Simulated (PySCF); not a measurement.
Gas-phase reaction: 3 WF4NH + 2 NF3 ⇌ 3 WF6 + 4 N + NH3

Computed with PySCF and rigid-rotor harmonic-oscillator thermochemistry at 1 bar. † marks an energy on the PBE0/def2-TZVP geometry and frequencies. CCSD(T) freezes the core. Open shells (unrestricted): N (multiplicity 4); the rest are closed-shell singlets. W: scalar-relativistic def2 core potential, no spin-orbit coupling. WF4NH: computed as isolated molecules; such fragments, hydroxides, amides, oligomers or adducts are transient or little studied in the gas. CCSD(T) isn't extrapolated to the basis-set limit. Warning, large T1 diagnostic: WF6 (CCSD(T)/def2-SVP†).

ωB97M-V/def2-TZVP† gives ΔH°(298 K) = 328 kJ.

Problem. What do ωB97X-V/def2-TZVP†, CCSD(T)/def2-SVP†, HF/def2-TZVP† give?

Solution. ωB97X-V/def2-TZVP†: 345 kJ; CCSD(T)/def2-SVP†: 121 kJ; HF/def2-TZVP†: -795 kJ. For scale, ΔH°(298 K) is 328 kJ at this level, 345 kJ at ωB97X-V/def2-TZVP†, and runs from -795 to 1054 kJ over the 17 levels computed.
